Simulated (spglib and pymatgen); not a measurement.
# Sc$_{3}$InC in Pm-3m

Space group Pm-3m (No. 221); a = b = c = 4.551 Å, α = β = γ = 90.00°

| atom | site | symmetry | x | y | z |
|---|---|---|---|---|---|
| Sc | 3c | 4/mm.m | 0.0000 | 0.5000 | 0.5000 |
| In | 1a | m-3m | 0.0000 | 0.0000 | 0.0000 |
| C | 1b | m-3m | 0.5000 | 0.5000 | 0.5000 |

**Question.** Generate every atomic position in the conventional cell.

**Answer.** 5 atoms, in fractional coordinates:

| atom | x | y | z |
|---|---|---|---|
| Sc | 0.0000 | 0.5000 | 0.5000 |
| Sc | 0.5000 | 0.0000 | 0.5000 |
| Sc | 0.5000 | 0.5000 | 0.0000 |
| In | 0.0000 | 0.0000 | 0.0000 |
| C | 0.5000 | 0.5000 | 0.5000 |

Structure: Materials Project mp-8578, relaxed with DFT. Worked out with spglib and pymatgen to 0.01 Å.
